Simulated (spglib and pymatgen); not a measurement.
A powder of CsInBr3 is cubic.

Simulated powder pattern, Co Kα, λ = 1.79026 Å (kinematic, ideal powder, no thermal factors, no anomalous dispersion; the 18 strongest lines at most, above 1 %, up to 2θ = 90°):

| 2θ (°) | I/Imax (%) |
|---|---|
| 15.47 | 2.5 |
| 17.88 | 12 |
| 25.39 | 58 |
| 31.23 | 54 |
| 36.22 | 100 |
| 40.67 | 5.2 |
| 44.75 | 25 |
| 47.63 | 3.5 |
| 52.15 | 69 |
| 58.87 | 14 |
| 62.05 | 21 |
| 65.14 | 23 |
| 71.11 | 14 |
| 73.29 | 2.6 |
| 76.87 | 11 |
| 82.50 | 6.4 |
| 85.28 | 8.4 |
| 88.06 | 31 |

Task: What lattice and cell parameters give these lines?

Result: With 1/d² = (h² + k² + l²)/a², the values of sin²θ stand in the ratios 3 : 4 : 8 : 12 : 16 : 20 : 24 : 27 : 32 : 40 : 44 : 48 : 56 : 59 : 64 : 72 : 76 : 80. Centring F, a = 11.520 Å, b = 11.520 Å, c = 11.520 Å, α = 90.00°, β = 90.00°, γ = 90.00°. Lines: 15.47° (111), 17.88° (200), 25.39° (220), 31.23° (222), 36.22° (400), 40.67° (420), 44.75° (422), 47.63° (511)+(333), 52.15° (440), 58.87° (620), 62.05° (622), 65.14° (444), 71.11° (642), 73.29° (731)+(553), 76.87° (800), 82.50° (822)+(660), 85.28° (662), 88.06° (840). The structure behind the pattern has space group Fm-3m (No. 225); the lines alone need not fix it.

Coordinates from mp-1112338 of the Materials Project (computed, not measured). By spglib and pymatgen, symprec 0.01 Å.
